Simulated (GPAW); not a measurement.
GPAW 25.7.0, DFT, PBE, plane waves, PAW datasets of gpaw-data 1.0.1: InP, atoms displaced (from the phase in space group 186, mp-966800), 4 atoms. Basis and mesh were picked for this test and aren't claimed converged.

```yaml
cell: 4.17, 4.17, 6.84 Å; 90, 90, 120°
distance_to_the_nearest_atom: 2.50 to 2.54 Å
task: scf
mode.name: pw
mode.ecut: 350 eV
xc: PBE
k mesh: 6×6×4
kpts.gamma: true
occupations.name: fermi-dirac
occupations.width: 0.02 eV
convergence.density (electrons an electron): 1e-05
maxiter: 150
parallel.kpt: 2
parallel.band: 1
parallel.domain: 1
parallel.sl_auto: false
parallel.augment_grids: true
eigensolver.name: dav (default)
eigensolver.niter: 2 (default)
mixer.method: separate (default)
convergence.eigenstates (eV² an electron): 4e-08 (default)
convergence.energy (eV an electron): 0.0005 (default)
k-points after symmetry: 76
bands: 26
electrons: 36
plane_waves: 1558
coarse_grid: 18*18*30
symmetry_operations: 1
```

Settings of this run: mixer.backend = pulay, mixer.beta = 0.1, mixer.nmaxold = 1, mixer.weight = 50; 2 ranks.

```
iteration  energy (eV)  log10 change of eigenstates  log10 change of density
---------  -----------  ---------------------------  -----------------------
2           -16.985330                        -1.99                    -1.11
3           -16.804355                        -2.79                    -1.18
4           -16.699079                        -3.03                    -1.25
5           -16.638024                        -3.25                    -1.31
6           -16.602481                        -3.47                    -1.38
7           -16.581666                        -3.69                    -1.43
8           -16.569394                        -3.90                    -1.49
9           -16.562108                        -4.09                    -1.54
10          -16.557754                        -4.28                    -1.59
11          -16.555137                        -4.47                    -1.64
12          -16.553561                        -4.66                    -1.69
13          -16.552613                        -4.86                    -1.74
14          -16.552048                        -5.05                    -1.78
15          -16.551719                        -5.21                    -1.83
…                    …                            …                        …
44          -16.551861                        -8.03                    -3.16
45          -16.551863                        -8.11                    -3.20
46          -16.551865                        -8.20                    -3.25
47          -16.551867                        -8.29                    -3.29
48          -16.551868                        -8.37                    -3.34
49          -16.551870                        -8.46                    -3.38
50          -16.551871                        -8.54                    -3.43
51          -16.551872                        -8.63                    -3.47
…                    …                            …                        …
79          -16.551876                       -11.01                    -4.71
80          -16.551876                       -11.10                    -4.75
81          -16.551876                       -11.18                    -4.80
82          -16.551876                       -11.26                    -4.84
83          -16.551876                       -11.35                    -4.89
84          -16.551876                       -11.43                    -4.93
85          -16.551876                       -11.52                    -4.97
86          -16.551876                       -11.60                    -5.02
```

It converged after 86 SCF iterations.

Problem. Which change of one setting makes this cycle converge in far fewer steps?

Solution. One answer among several that fit: mixer.nmaxold = 10 (15 SCF iterations), all else kept. With more settings changed, the fewest of all runs of this system: mixer.backend = broyden, mixer.beta = 0.4, mixer.nmaxold = 8 (11). The first change moves the result by: energy under 0.001 meV/atom, forces (largest component) 0.26 meV/Å. Counts are of single runs.
